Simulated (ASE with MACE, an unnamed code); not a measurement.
**P in place of Si at several sites of Σ13 (320)[001] symmetric tilt boundary in Si (56 atoms)**

At which site of Σ13 (320)[001] symmetric tilt boundary in Si (56 atoms) does P in place of Si cost least, and what about the site decides it?

Program: the unnamed code. Level of theory: Kohn-Sham DFT, PBE, PAW (set soft_2), plane waves. Results are calculated unless marked as measured.

## Step 1: Set-up

The cell holds 56 atoms: 56 Si. Its edges and angles: a = 5.469 Å, b = 10.232 Å, c = 21.586 Å, α = 90.0°, β = 90.0°, γ = 74.5°. It derives from Si. Two grains of Si, one the mirror image of the other in the boundary plane, two boundaries a cell; of 6 trial joints (lateral shifts, openings, close atoms taken out) the lowest after a short relaxation with the MACE-MP-0b2 potential was kept (shift [0.0, 0.5] of the surface cell, opening 0.83 Å, one of each pair under 1.66 Å removed), then its atoms and the cell's length along the normal were relaxed with that potential. Lattice constants are starting values near those of PBE. Regions: lower grain, 28 atoms (28 Si); upper grain, 28 atoms (28 Si).

Limits known from the start: The cell is under 6 Å thick along one periodic direction, so every atom has periodic images of itself close by, which move with it.

## Step 2: Single point at the start

The forces at the start show how far the geometry lies from a minimum of this functional.

input.yaml reads:

```yaml
crystal:
  lattice:
    - [5.469, 0.0, 0.0]
    - [2.7345, 9.85938, 0.0]
    - [0.0, 0.0, 21.58622]
  atoms:
    - { symbol: Si, position: [0.30053, 0.19742, 0.98302] }
    - { symbol: Si, position: [0.65729, 0.01449, 0.00674] }
    - { symbol: Si, position: [0.54941, 0.81963, 0.03649] }
    - { symbol: Si, position: [0.96073, 0.66586, 0.05016] }
    - { symbol: Si, position: [0.80167, 0.4733, 0.05992] }
    - { symbol: Si, position: [0.10083, 0.2649, 0.07804] }
    - { symbol: Si, position: [0.93221, 0.07089, 0.09442] }
    - { symbol: Si, position: [0.29291, 0.88742, 0.12343] }
    - { symbol: Si, position: [0.15921, 0.69384, 0.14181] }
    - { symbol: Si, position: [0.51021, 0.50025, 0.14698] }
    - { symbol: Si, position: [0.34867, 0.30602, 0.16411] }
    - { symbol: Si, position: [0.68772, 0.11434, 0.18741] }
    - { symbol: Si, position: [0.53147, 0.92472, 0.20931] }
    - { symbol: Si, position: [0.8805, 0.73252, 0.2261] }
    - { symbol: Si, position: [0.73493, 0.53671, 0.23645] }
    - { symbol: Si, position: [0.08395, 0.34449, 0.25325] }
    - { symbol: Si, position: [0.92768, 0.15487, 0.27514] }
    - { symbol: Si, position: [0.26673, 0.9632, 0.29844] }
    - { symbol: Si, position: [0.10521, 0.76898, 0.31556] }
    - { symbol: Si, position: [0.45614, 0.57537, 0.32071] }
    - { symbol: Si, position: [0.32249, 0.38181, 0.33913] }
    - { symbol: Si, position: [0.68315, 0.19838, 0.36812] }
    - { symbol: Si, position: [0.51456, 0.00431, 0.3845] }
    - { symbol: Si, position: [0.81374, 0.79596, 0.40262] }
    - { symbol: Si, position: [0.65467, 0.60336, 0.41236] }
    - { symbol: Si, position: [0.06597, 0.44959, 0.42605] }
    - { symbol: Si, position: [0.95812, 0.25479, 0.45577] }
    - { symbol: Si, position: [0.31468, 0.07182, 0.47948] }
    - { symbol: Si, position: [0.30053, 0.69742, 0.9795] }
    - { symbol: Si, position: [0.65729, 0.51449, 0.95578] }
    - { symbol: Si, position: [0.54941, 0.31963, 0.92602] }
    - { symbol: Si, position: [0.96073, 0.16586, 0.91235] }
    - { symbol: Si, position: [0.80167, 0.9733, 0.9026] }
    - { symbol: Si, position: [0.10083, 0.7649, 0.88448] }
    - { symbol: Si, position: [0.93221, 0.57089, 0.86809] }
    - { symbol: Si, position: [0.29291, 0.38742, 0.83909] }
    - { symbol: Si, position: [0.15921, 0.19384, 0.8207] }
    - { symbol: Si, position: [0.51021, 0.00025, 0.81553] }
    - { symbol: Si, position: [0.34867, 0.80602, 0.79841] }
    - { symbol: Si, position: [0.68772, 0.61434, 0.77511] }
    - { symbol: Si, position: [0.53147, 0.42472, 0.7532] }
    - { symbol: Si, position: [0.8805, 0.23252, 0.73641] }
    - { symbol: Si, position: [0.73493, 0.03671, 0.72607] }
    - { symbol: Si, position: [0.08395, 0.84449, 0.70927] }
    - { symbol: Si, position: [0.92768, 0.65487, 0.68738] }
    - { symbol: Si, position: [0.26673, 0.4632, 0.66408] }
    - { symbol: Si, position: [0.10521, 0.26898, 0.64696] }
    - { symbol: Si, position: [0.45614, 0.07537, 0.6418] }
    - { symbol: Si, position: [0.32249, 0.88181, 0.62339] }
    - { symbol: Si, position: [0.68315, 0.69838, 0.5944] }
    - { symbol: Si, position: [0.51456, 0.50431, 0.57802] }
    - { symbol: Si, position: [0.81374, 0.29596, 0.5599] }
    - { symbol: Si, position: [0.65467, 0.10336, 0.55016] }
    - { symbol: Si, position: [0.06597, 0.94959, 0.53647] }
    - { symbol: Si, position: [0.95812, 0.75479, 0.50674] }
    - { symbol: Si, position: [0.31468, 0.57182, 0.48303] }
kpoints:
  mp_grid: { grid: [2, 1, 1] }
hamiltonian:
  xc: pbe
scf:
  occupations: { method: fermi_dirac, width: 0.025 }
output:
  forces: true
```

On the command line:

```sh
dft run input.yaml --threads 4 --pin off --max-ram 8192MiB --backend cpu --events-out ev --progress --plain --runs-dir out
```

Numbers of over 12 decimals in the logs are rounded to 6 here.

The log of the run:

```text
Warning: the atoms were moved onto the symmetric positions of the space group found under crystal.symmetry.tolerance 1.0e-5 (fractional; no operation is sought that the atoms, as they stand in a round, miss by more than twice it, and no atom is moved by as much as it), and the run uses the moved positions. [...]
[...]
Pseudopotentials: kind: paw
Pseudopotential: Si, paw, valence charge 4, recommended cutoff 420 eV (normal), Si.paw
[... 5 lines on functional and potentials left out ...]
Crystal: 56 atoms, lattice volume = 1163.949 Å³
Basis set: ecut = 420 eV, 22709 PW (Γ), exchange–correlation on 80×144×300 points (8 copies of the dense FFT grid, shifted against one another)
Bands: 168, of which v1, the nominal top of the filled ones, is band 112 counted from 1 (111 counted from 0)
Symmetry: 2 space group operations
Space group: Pc (ITA 7), of the structure as read, at distance tolerance 1.1e-4 Å
k-points: 2
[... 3 lines on functional and potentials left out ...]
Initial density: superposition of atomic densities (neutral atoms: chi_scale 0, normalization atom), corrected by the library's trained network
Initial wavefunctions: pseudopotential atomic-orbital guess
[...]
SCF iter   1: F=—  HF=-35599.926482 eV  |F-HF|=—  |Δ(HF+E_count)|=         —  Δρ=2.16e-3  dr2=9.94e-2  ethr=1.77e-3  ⟨swp⟩=6.0  Hψ=1579  notcnv=0  defer=69
preconditioner: auto → Resta (q_TF=auto, 2.073 Å⁻¹)  ε∞=5.5  [insulator: Δε(μ)=0.807 eV  Ē_g=7.684 eV  σ=0.025 eV  W_gap=1.00  n_scr=172 (ndim 8)  ℏωp=16.3 eV  f_vac=0.000  D(μ)=0.00/eV (n_scr^D=0)  ε∞_Penn≈5.5]
SCF iter   2: F=—  HF=-35599.918814 eV  |F-HF|=—  |Δ(HF+E_count)|=   7.67e-3  Δρ=1.19e-3  dr2=2.72e-2  ethr=4.44e-5  ⟨swp⟩=2.5  Hψ=561  notcnv=0  defer=87
SCF iter   3: F=—  HF=-35599.916806 eV  |F-HF|=—  |Δ(HF+E_count)|=   2.01e-3  Δρ=1.91e-4  dr2=5.76e-4  ethr=1.21e-5  ⟨swp⟩=2.0  Hψ=402  notcnv=0  defer=11
automatic band count: iteration 3 solves 130 bands in place of 168: the levels show a gap, and the empty bands left out lie too high to hold charge; the band table lists the bands solved (type scf.n_extra_bands for more)
SCF iter   4: F=—  HF=-35599.917174 eV  |F-HF|=—  |Δ(HF+E_count)|=   3.68e-4  Δρ=4.70e-5  dr2=3.83e-5  ethr=2.57e-7  ⟨swp⟩=2.0  Hψ=466  notcnv=0  defer=11
SCF iter   5: F=—  HF=-35599.917196 eV  |F-HF|=—  |Δ(HF+E_count)|=   2.18e-5  Δρ=1.21e-5  dr2=2.12e-6  ethr=1.71e-8  ⟨swp⟩=2.0  Hψ=466  notcnv=0  defer=11
SCF iter   6: F=—  HF=-35599.917199 eV  |F-HF|=—  |Δ(HF+E_count)|=   2.33e-6  Δρ=2.86e-6  dr2=2.00e-7  ethr=9.46e-10  ⟨swp⟩=2.0  Hψ=465  notcnv=0  defer=11
SCF iter   7: F=-35599.917199 eV  HF=-35599.917199 eV  |F-HF|=6.24e-9  |Δ(HF+E_count)|=   1.48e-7  Δρ=5.99e-7  dr2=9.10e-9  ethr=4.46e-11  ⟨swp⟩=4.5  Hψ=925  notcnv=0
SCF 1 converged in 7 iterations: F = -35599.917199 eV  dr2 = 9.10e-9
[...]
SCF converged after 7 iterations
Free energy (F): -35599.917199 eV
Harris-Foulkes:  -35599.917199 eV  (|F-HF|=6.24e-9)
Internal energy: -35599.917199 eV  (E = F + TS)
E sigma→0 (E₀):  -35599.917199 eV
Entropy (-TS):   -0.000000 eV (-0.000 meV/atom)
Fermi energy:    6.090984 eV
--- Per-component energies (eV) ---
[...]
Σ components = -35599.917199   (vs F -35599.917199, Δ=0.00e0)
--- Forces (eV/Å), atoms counted from 1 ---
  atom   1  Si     0.06064715     0.09619700     0.01630029
  atom   2  Si    -0.22569992    -0.12002802    -0.13284119
  atom   3  Si     0.01191845     0.10108754    -0.06899541
  atom   4  Si     0.20494564    -0.02811347     0.06582600
[...]
atom  56  Si    -0.05176874    -0.09651467     0.01359756
  max |Σ_I F_I| component: 1.51e-6 eV/Å
```

Elapsed: 7.8 s, on 4 threads of Arm Neoverse V1, shared host; peak memory 2.5 GiB.

The program notes that positions were snapped to a detected symmetry.

The r.m.s. force at the start is 0.13 eV/Å.

## Step 3: Relaxation

The atoms are relaxed in the fixed cell, aiming at the force tolerance of the input.

input.yaml reads:

```yaml
crystal:
  lattice:
    - [5.469, 0.0, 0.0]
    - [2.7345, 9.85938, 0.0]
    - [0.0, 0.0, 21.58622]
  atoms:
    [... the 56 atom lines of step 2 ...]
kpoints:
  mp_grid: { grid: [2, 1, 1] }
hamiltonian:
  xc: pbe
scf:
  occupations: { method: fermi_dirac, width: 0.025 }
output:
  forces: true
relax:
  f_tol: 0.05
  max_steps: 150
```

The log of the run:

```text
[...]
Crystal: 56 atoms, lattice volume = 1163.949 Å³
Basis set: ecut = 420 eV, 22709 PW (Γ), exchange–correlation on 80×144×300 points (8 copies of the dense FFT grid, shifted against one another)
Bands: 168, of which v1, the nominal top of the filled ones, is band 112 counted from 1 (111 counted from 0)
Symmetry: 2 space group operations
[...]
k-points: 2
[...]
SCF iter   1: F=—  HF=-35599.926482 eV  |F-HF|=—  |Δ(HF+E_count)|=         —  Δρ=2.16e-3  dr2=9.94e-2  ethr=1.77e-3  ⟨swp⟩=6.0  Hψ=1579  notcnv=0  defer=69
[...]
SCF iter   5: F=-35599.917198 eV  HF=-35599.917196 eV  |F-HF|=2.12e-6  |Δ(HF+E_count)|=   3.06e-5  Δρ=1.25e-5  dr2=2.51e-6  ethr=1.82e-8  ⟨swp⟩=2.0  Hψ=423  notcnv=0  defer=87
SCF iter   6: F=-35599.917199 eV  HF=-35599.917199 eV  |F-HF|=5.93e-8  |Δ(HF+E_count)|=   2.75e-6  Δρ=3.23e-6  dr2=2.70e-7  ethr=1.12e-9  ⟨swp⟩=1.0  Hψ=808  notcnv=0
SCF 1 converged in 6 iterations: F = -35599.917199 eV  dr2 = 2.70e-7
[...]
relax step   1: F+E_penalty+E_count = -35599.91719856 eV  Δ(F+E_penalty+E_count) = +0.000e0 eV  max|allowed force component| = 2.854e-1 eV/Å  Δτ_max = 0.0000 Å  (6 SCF iters, dr2 threshold 6.25e-5 eV, accepted)
[...]
relax step   2: F+E_penalty+E_count = -35600.15694525 eV  Δ(F+E_penalty+E_count) = -2.397e-1 eV  max|allowed force component| = 9.937e-2 eV/Å  Δτ_max = 0.1050 Å  (6 SCF iters, dr2 threshold 5.09e-6 eV, accepted)
[...]
relax step   3: F+E_penalty+E_count = -35600.17589010 eV  Δ(F+E_penalty+E_count) = -1.894e-2 eV  max|allowed force component| = 1.842e-2 eV/Å  Δτ_max = 0.0286 Å  (6 SCF iters, accepted)
SCF converged after 6 iterations
Free energy (F): -35600.175890 eV
[...]
Internal energy: -35600.175890 eV  (E = F + TS)
E sigma→0 (E₀):  -35600.175890 eV
Entropy (-TS):   -0.000000 eV (-0.000 meV/atom)
Fermi energy:    6.101070 eV
[...]
Σ components = -35600.175890   (vs F -35600.175890, Δ=0.00e0)
--- Forces (eV/Å), atoms counted from 1 ---
  atom   1  Si    -0.00097932    -0.00547301    -0.00775034
  atom   2  Si    -0.00187820     0.00990360     0.00143222
  atom   3  Si    -0.00260376    -0.00842668     0.00432898
  atom   4  Si     0.00962766    -0.00953924    -0.01168871
[...]
atom  56  Si     0.00091544     0.00531575    -0.00776406
  max |Σ_I F_I| component: 2.51e-6 eV/Å
--- Relaxed structure (3 steps of the walk, 3 accepted, 0 SCFs on fresh bases) ---
  F+E_penalty+E_count = -35600.17589010 eV   max|allowed force component| = 1.842e-2 eV/Å
  atoms:
    - { symbol: Si, position: [0.302149, 0.203642, 0.982186] }
    - { symbol: Si, position: [0.651638, 0.017220, 0.00542918] }
    - { symbol: Si, position: [0.554835, 0.822292, 0.037186] }
    - { symbol: Si, position: [0.971494, 0.671562, 0.052457] }
[...]
- { symbol: Si, position: [0.313236, 0.565592, 0.482185] }
```

Elapsed: 20 s, on 4 threads; peak memory 2.5 GiB; 79 s of CPU time.

The relaxation converged after 3 steps, 0.259 eV below its start, with a largest force component of 0.018 eV/Å.

## Step 4: Single point at the relaxed geometry

One more single point at the end of the walk gives the fuller output and checks the residual forces.

input.yaml reads:

```yaml
crystal:
  lattice:
    - [5.469, 0.0, 0.0]
    - [2.7345, 9.85938, 0.0]
    - [0.0, 0.0, 21.58622]
  atoms:
    - { symbol: Si, position: [0.30215, 0.20364, 0.98219] }
    - { symbol: Si, position: [0.65164, 0.01722, 0.00543] }
    - { symbol: Si, position: [0.55483, 0.82229, 0.03719] }
    - { symbol: Si, position: [0.97149, 0.67156, 0.05246] }
    - { symbol: Si, position: [0.8111, 0.47875, 0.05896] }
    - { symbol: Si, position: [0.09705, 0.26627, 0.07695] }
    [... 44 atom lines left out ...]
    - { symbol: Si, position: [0.51834, 0.50296, 0.57695] }
    - { symbol: Si, position: [0.80428, 0.29048, 0.55896] }
    - { symbol: Si, position: [0.64389, 0.09767, 0.55246] }
    - { symbol: Si, position: [0.06055, 0.94694, 0.53719] }
    - { symbol: Si, position: [0.96375, 0.75201, 0.50543] }
    - { symbol: Si, position: [0.31324, 0.56559, 0.48219] }
kpoints:
  mp_grid: { grid: [2, 1, 1] }
hamiltonian:
  xc: pbe
scf:
  occupations: { method: fermi_dirac, width: 0.025 }
output:
  forces: true
  stress: true
  populations: true
  dos:
    method: { smearing: { sigma: 0.08 } }
    de: 0.1
    projected:
      site_lists:
        Si: [Si]
        lower_grain: [0, 1, 2, 3, 4, 5, 6, 7, 8, 9, 10, 11, 12, 13, 14, 15, 16, 17, 18, 19, 20, 21, 22, 23, 24, 25, 26, 27]
        upper_grain: [28, 29, 30, 31, 32, 33, 34, 35, 36, 37, 38, 39, 40, 41, 42, 43, 44, 45, 46, 47, 48, 49, 50, 51, 52, 53, 54, 55]
  eigenvalues: true
  write_density: true
  write_potential: true
  volumetric_format: npy
```

The log of the run:

```text
[...]
Crystal: 56 atoms, lattice volume = 1163.949 Å³
Basis set: ecut = 420 eV, 22709 PW (Γ), exchange–correlation on 80×144×300 points (8 copies of the dense FFT grid, shifted against one another)
Bands: 168, of which v1, the nominal top of the filled ones, is band 112 counted from 1 (111 counted from 0)
Symmetry: 4 space group operations
[...]
k-points: 2
[...]
SCF iter   1: F=—  HF=-35600.182451 eV  |F-HF|=—  |Δ(HF+E_count)|=         —  Δρ=2.09e-3  dr2=8.60e-2  ethr=1.77e-3  ⟨swp⟩=7.0  Hψ=1721  notcnv=0  defer=25
[...]
SCF iter   7: F=-35600.175888 eV  HF=-35600.175888 eV  |F-HF|=2.90e-9  |Δ(HF+E_count)|=   1.19e-7  Δρ=5.65e-7  dr2=8.42e-9  ethr=4.46e-11  ⟨swp⟩=19.0  Hψ=2915  notcnv=0
SCF 1 converged in 7 iterations: F = -35600.175888 eV  dr2 = 8.42e-9
[...]
SCF converged after 7 iterations
Free energy (F): -35600.175888 eV
[...]
Internal energy: -35600.175888 eV  (E = F + TS)
E sigma→0 (E₀):  -35600.175888 eV
Entropy (-TS):   -0.000000 eV (-0.000 meV/atom)
Fermi energy:    6.101067 eV
[...]
--- Forces (eV/Å), atoms counted from 1 ---
  atom   1  Si    -0.00095406    -0.00523489    -0.00848806
  atom   2  Si    -0.00210378     0.00943556     0.00212955
  atom   3  Si    -0.00233971    -0.00831737     0.00351983
  atom   4  Si     0.00973135    -0.00958417    -0.01190629
  atom   5  Si    -0.00185620     0.01472751    -0.00060381
  atom   6  Si    -0.00576909    -0.00769263     0.00535176
  atom   7  Si     0.01126024    -0.00285055     0.00312522
  atom   8  Si     0.00025688     0.01120172    -0.01223468
  atom   9  Si     0.00288026    -0.01094810     0.01820481
  atom  10  Si    -0.00222894     0.00150626     0.00733280
  atom  11  Si     0.00715109     0.00339982     0.01131944
  atom  12  Si    -0.00063170    -0.00108832    -0.00061827
  atom  13  Si    -0.00792323    -0.00023851     0.00633504
  atom  14  Si     0.00035251     0.00582697    -0.00559209
[...]
atom  55  Si     0.00210378    -0.00943556     0.00212955
  atom  56  Si     0.00095406     0.00523489    -0.00848806
  max |Σ_I F_I| component: 6.94e-18 eV/Å
--- Stress (GPa, compression-positive) ---
       -2.336425      -0.626097      -0.000000
       -0.626097      -0.279863      -0.000000
       -0.000000      -0.000000      -1.035035
  P = ⅓ Tr σ = -1.2171 GPa (-12.171 kbar)
--- Band table (eV) ---
[...]
--- Löwdin populations: 56 sites ---
  site symbol       q [e]
     0     Si      3.9762
     1     Si      3.9338
     2     Si      3.9786
[...]
55     Si      3.9762
  spilling = 0.009832 (of n_electrons = 224.000000)
```

Elapsed: 18 s, on 4 threads; peak memory 2.4 GiB; 69 s of CPU time.

The run gave:

```yaml
free_energy: -35600.1759 eV
free_energy_per_atom: -635.7174 eV/atom
scf_cycles: 7
pressure: -1.217 GPa
r_m_s_force_component: 0.00733 eV/Å
longest_force: 0.02144 eV/Å
fermi_energy: 6.101 eV
spacing_of_highest_filled_and_lowest_empty_level: 0.777 eV
spilling_of_the_projection: 0.009832
```

[end of part 1 of 3]

[Logs are printed without paths, hosts, clocks, repeated set-up lines and the standing remarks that a program may print on its own settings, such as how far it seeks lower states.]

[Hosts, paths, dates, database ids (printed as entryN), source tags and the programs' standing remarks are cut or masked in the printed files.]
